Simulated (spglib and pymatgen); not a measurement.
Al₂CoCl₈: monoclinic, a = 17.0661 Å, b = 7.9535 Å, c = 11.5083 Å, α = 90.00°, β = 131.19°, γ = 90.00°.

Q: Give the spacings of the planes (231) and (-1 3 0) and the angle between them.

A: d(231) = 2.217 Å, d(-1 3 0) = 2.596 Å, angle between normals 44.4°; both lie in the zone [-3 -1 9].

Q: Compute d for (103) and (130) and their interplanar angle.

A: d(103) = 2.488 Å, d(130) = 2.596 Å, angle between normals 81.1°; both lie in the zone [-3 1 1].

Q: Give the spacings of the planes (2 -2 3) and (203) and the angle between them.

A: d(2 -2 3) = 1.895 Å, d(203) = 2.155 Å, angle between normals 28.5°; both lie in the zone [-3 0 2].

The structure is the DFT-relaxed one (GGA, GGA+U or r2SCAN) of Materials Project entry mp-540759. Worked out with spglib and pymatgen to 0.01 Å.
